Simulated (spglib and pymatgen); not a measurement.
Simulated powder pattern, Fe Kα, λ = 1.93735 Å (kinematic, ideal powder, no thermal factors, no anomalous dispersion; the 14 strongest lines at most, above 1 %, up to 2θ = 90°):

```csv
2θ (°),I/Imax (%)
30.21,25
30.25,23
39.30,100
39.31,93
39.39,85
46.90,63
46.93,50
46.97,68
56.82,21
59.90,27
62.82,22
65.68,18
65.78,18
81.92,23
```

Problem. Which structure gives this pattern?
A) LaNd3, Pm-3m (No. 221), a = b = c = 5.2380 Å, α = β = γ = 90.00°
B) MnSe, P4/nmm, origin choice 1 (No. 129), a = b = 3.6133 Å, c = 6.2464 Å, α = β = γ = 90.00°
C) La2Se3, I-42d (No. 122), a = b = 9.1095 Å, c = 27.2600 Å, α = β = γ = 90.00°
D) WSe2, P-3m1 (No. 164), a = b = 3.3178 Å, c = 36.4183 Å, α = β = 90.00°, γ = 120.00°

Solution. C, La2Se3, I-42d (No. 122), a = b = 9.1095 Å, c = 27.2600 Å, α = β = γ = 90.00°

Other candidates: WSe2, DFT-relaxed, Materials Project mp-1028698; LaNd3, DFT-relaxed, Materials Project mp-1185074; MnSe, DFT-relaxed, Materials Project mp-604910.

Coordinates from mp-32798 of the Materials Project (computed, not measured). By spglib and pymatgen, symprec 0.01 Å.
